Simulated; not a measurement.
Spectroscopic constants of TaP, closed-shell singlet (lowest of 2S+1 = 1, 3, 5, 7, 9 at CCSD(T)/def2-TZVPP on PBE0 minima; our sources give no spin for the ground state, which may be another). No spin–orbit coupling.

Seven points along R, fitted to fifth degree in 1/R; most abundant isotopes. Runs in def2 and cc sets follow the lowest solution found near the PBE0 minimum. The singlet is held restricted.

Run with Gaussian orbitals. Values without a source in brackets are computed. In def2 rows elements past Kr take small-core potentials, without spin–orbit coupling.

Energies at B3LYP/def2-TZVPP:

```json
[
 {"R (Å)": "1.959234", "E (hartree)": "-398.26815332"},
 {"R (Å)": "2.011902", "E (hartree)": "-398.27907400"},
 {"R (Å)": "2.060356", "E (hartree)": "-398.28476365"},
 {"R (Å)": "2.115130", "E (hartree)": "-398.28707829"},
 {"R (Å)": "2.169904", "E (hartree)": "-398.28585232"},
 {"R (Å)": "2.233105", "E (hartree)": "-398.28097906"},
 {"R (Å)": "2.306840", "E (hartree)": "-398.27176665"}
]
```

Problem. With a reduced mass of 26.4467 u, find the minimum, the force constant and the constants.

Solution. A fifth-degree polynomial in 1/R puts the minimum at r_e = 2.1216 Å with force constant 499 N/m. Then ω_e = (1/2πc)√(k/μ) = 566 cm⁻¹ and B_e = h/(8π²cμr_e²) = 0.1416 cm⁻¹; the cubic and quartic terms give α_e = 0.00041 and ω_e x_e = 1.2 cm⁻¹.
